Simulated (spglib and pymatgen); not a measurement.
Space group R3m, hexagonal axes (No. 160); a = b = 3.691 Å, c = 53.596 Å, α = β = 90.00°, γ = 120.00°

```csv
atom,site,symmetry,x,y,z
Pr,3a,3m,0.0000,0.0000,0.9986
Pr,3a,3m,0.0000,0.0000,0.5004
Pr,3a,3m,0.0000,0.0000,0.3896
Y,3a,3m,0.0000,0.0000,0.8894
Y,3a,3m,0.0000,0.0000,0.1119
Y,3a,3m,0.0000,0.0000,0.6101
```

### Question
List all atoms of the conventional cell.

### Answer
18 atoms, in fractional coordinates:

```
atom       x       y       z
----  ------  ------  ------
Pr    0.0000  0.0000  0.9986
Pr    0.3333  0.6667  0.6653
Pr    0.6667  0.3333  0.3319
Pr    0.0000  0.0000  0.5004
Pr    0.3333  0.6667  0.1671
Pr    0.6667  0.3333  0.8337
Pr    0.0000  0.0000  0.3896
Pr    0.3333  0.6667  0.0563
Pr    0.6667  0.3333  0.7229
Y     0.0000  0.0000  0.8894
Y     0.3333  0.6667  0.5561
Y     0.6667  0.3333  0.2227
Y     0.0000  0.0000  0.1119
Y     0.3333  0.6667  0.7786
Y     0.6667  0.3333  0.4452
Y     0.0000  0.0000  0.6101
Y     0.3333  0.6667  0.2768
Y     0.6667  0.3333  0.9434
```

The structure is the DFT-relaxed one (GGA, GGA+U or r2SCAN) of Materials Project entry mp-1219744. (spglib and pymatgen; tolerance 0.01 Å.)
